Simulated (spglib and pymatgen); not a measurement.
Space group Cmcm (No. 63); a = 3.7792 Å, b = 10.4481 Å, c = 6.7368 Å, α = β = γ = 90.00°

| atom | site | symmetry | x | y | z |
|---|---|---|---|---|---|
| Tb | 4c | m2m | 0.0000 | 0.5516 | 0.2500 |
| Fe | 8f | m.. | 0.0000 | 0.1654 | 0.5633 |
| Si | 4c | m2m | 0.0000 | 0.2708 | 0.2500 |
| C | 4a | 2/m.. | 0.0000 | 0.0000 | 0.0000 |

Q: Expand the sites to the full conventional cell.

A: 20 atoms, in fractional coordinates:

| atom | x | y | z |
|---|---|---|---|
| Tb | 0.0000 | 0.4484 | 0.7500 |
| Tb | 0.0000 | 0.5516 | 0.2500 |
| Tb | 0.5000 | 0.0516 | 0.2500 |
| Tb | 0.5000 | 0.9484 | 0.7500 |
| Fe | 0.0000 | 0.1654 | 0.5633 |
| Fe | 0.0000 | 0.1654 | 0.9367 |
| Fe | 0.0000 | 0.8346 | 0.0633 |
| Fe | 0.0000 | 0.8346 | 0.4367 |
| Fe | 0.5000 | 0.3346 | 0.0633 |
| Fe | 0.5000 | 0.3346 | 0.4367 |
| Fe | 0.5000 | 0.6654 | 0.5633 |
| Fe | 0.5000 | 0.6654 | 0.9367 |
| Si | 0.0000 | 0.2708 | 0.2500 |
| Si | 0.0000 | 0.7292 | 0.7500 |
| Si | 0.5000 | 0.2292 | 0.7500 |
| Si | 0.5000 | 0.7708 | 0.2500 |
| C | 0.0000 | 0.0000 | 0.0000 |
| C | 0.0000 | 0.0000 | 0.5000 |
| C | 0.5000 | 0.5000 | 0.0000 |
| C | 0.5000 | 0.5000 | 0.5000 |

The structure is the DFT-relaxed one (GGA, GGA+U or r2SCAN) of Materials Project entry mp-1205543. Analysis: spglib and pymatgen, 0.01 Å.
